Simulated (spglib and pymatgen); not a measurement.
LaInNi$_{5}$: one structure

A powder of LaInNi5 is hexagonal.

Simulated powder pattern, Cu Kα, λ = 1.54184 Å (kinematic, ideal powder, no thermal factors, no anomalous dispersion; the 18 strongest lines at most, above 1 %, up to 2θ = 90°):

```csv
2θ (°),I/Imax (%)
30.66,18
34.19,72
36.29,100
37.99,38
40.71,67
42.01,17
42.40,52
45.74,62
46.10,23
46.22,21
48.22,19
63.94,22
65.28,17
66.41,14
68.08,19
68.28,14
71.94,15
77.04,34
```

Problem. Assign Miller indices and find the cell.

Solution. Centring P, a = b = 4.9515 Å, c = 19.8864 Å, α = β = 90.00°, γ = 120.00°. Lines: 30.66° (1 0 -1 5), 34.19° (1 0 -1 6), 36.29° (1 1 -2 0), 37.99° (1 0 -1 7), 40.71° (1 1 -2 4), 42.01° (1 0 -1 8), 42.40° (2 0 -2 1), 45.74° (1 1 -2 6), 46.10° (2 0 -2 4), 46.22° (1 0 -1 9), 48.22° (2 0 -2 5), 63.94° (2 1 -3 6), 65.28° (3 0 -3 0), 66.41° (2 1 -3 7), 68.08° (1 1 -2 12), 68.28° (3 0 -3 4), 71.94° (3 0 -3 6), 77.04° (2 2 -4 0). The structure behind the pattern has space group P6₃/mmc (No. 194); the lines alone need not fix it.

The structure is the DFT-relaxed one (GGA, GGA+U or r2SCAN) of Materials Project entry mp-1212410. By spglib and pymatgen, symprec 0.01 Å.
